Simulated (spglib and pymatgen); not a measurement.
An unreduced description of a crystal follows.

```
CELL_PARAMETERS angstrom
      9.71928     2.11853    -1.61468
     -0.54834    -5.77866    -0.39955
     -5.60164     0.63118    -1.44102
ATOMIC_POSITIONS crystal
  F  0.51259 0.94328 0.07523
  F  0.53259 0.45328 0.60523
  F  0.02259 0.94328 0.58523
  F  0.02259 0.94328 0.09523
  F  0.02259 0.45328 0.58523
  F  0.02259 0.45328 0.09523
  Mn 0.02259 0.19828 0.84023
  Zr 0.02259 0.69828 0.34023
```

Problem. Determine the space group and list the independent atoms.

Solution. Cubic, point group m-3m, Pearson symbol cF32; the primitive cell holds 8 atoms. Sites, in one of the equivalent choices of origin:

Space group Fm-3m (No. 225); a = 8.2284 Å, b = 8.2284 Å, c = 8.2284 Å, α = 90.00°, β = 90.00°, γ = 90.00°

```tsv
atom	site	symmetry	x	y	z
Zr	4b	m-3m	0.5000	0.5000	0.5000
Mn	4a	m-3m	0.0000	0.0000	0.0000
F	24e	4m.m	0.0000	0.0000	0.2550
```

Coordinates from mp-1206098 of the Materials Project (computed, not measured). (spglib and pymatgen; tolerance 0.01 Å.)
